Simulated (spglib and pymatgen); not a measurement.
# Er$_{4}$CdNi in F-43m

Space group F-43m (No. 216); a = b = c = 13.292 Å, α = β = γ = 90.00°

```tsv
atom	site	symmetry	x	y	z
Er	16e	.3m	0.5987	0.5987	0.5987
Er	24g	2.mm	0.0613	0.2500	0.2500
Er	24f	2.mm	0.0000	0.0000	0.1871
Cd	16e	.3m	0.8309	0.8309	0.8309
Ni	16e	.3m	0.3924	0.3924	0.3924
```

Q: Decompose the zone-centre vibrations into irreducible representations and say which are IR or Raman active.

A: Point group -43m, 24 atoms in the primitive cell, 72 modes. Γ = 5A1 + 5E + 7T1 + 12T2. Acoustic: T2. IR active: 11T2. Raman active: 5A1 + 5E + 11T2. Silent: 7T1. (Labels as in phonopy's character tables, standard setting.)

The structure is the DFT-relaxed one (GGA, GGA+U or r2SCAN) of Materials Project entry mp-1212924. Analysis: spglib and pymatgen, 0.01 Å.
